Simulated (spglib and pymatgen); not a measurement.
Film: Ho3(CuGe)4, Immm (No. 71), a = 4.1596 Å, b = 6.5935 Å, c = 13.7910 Å, α = β = γ = 90.00°.

Substrate: AlN, P6₃mc (No. 186), a = b = 3.1286 Å, c = 5.0170 Å, α = β = 90.00°, γ = 120.00°; face (100).

### Question
How well do low-index faces of Ho3(CuGe)4 match AlN (100)? Give a small common cell within about 3 % in length and 1 % in angle.

### Answer
This is not unique; one that fits is lattice matching after Zur and McGill, cells up to 250 Å², about 3 % in length and 1 % in angle, strain as put on the film; geometry alone, chemistry at the interface ignored.

| film face | film meshes | substrate meshes | area (Å²) | side 1 (Å) | side 2 (Å) | angle (°) | strain 1 (%) | strain 2 (%) |
|---|---|---|---|---|---|---|---|---|
| (100) | none | – | – | – | – | – | – | – |
| (010) | 4 | 14 | 219.7 | 13.48 | 16.30 | 89.3 | -2.2 | -2.0 |
| (001) | 4 | 7 | 109.9 | 8.02 | 13.74 | 85.6 | +2.9 | -2.7 |
| (110) | 4 | 14 | 219.7 | 13.48 | 16.30 | 89.3 | -0.7 | +2.9 |

AlN: The structure is the DFT-relaxed one (GGA, GGA+U or r2SCAN) of Materials Project entry mp-661.

The structure is the DFT-relaxed one (GGA, GGA+U or r2SCAN) of Materials Project entry mp-3683. (spglib and pymatgen; tolerance 0.01 Å.)
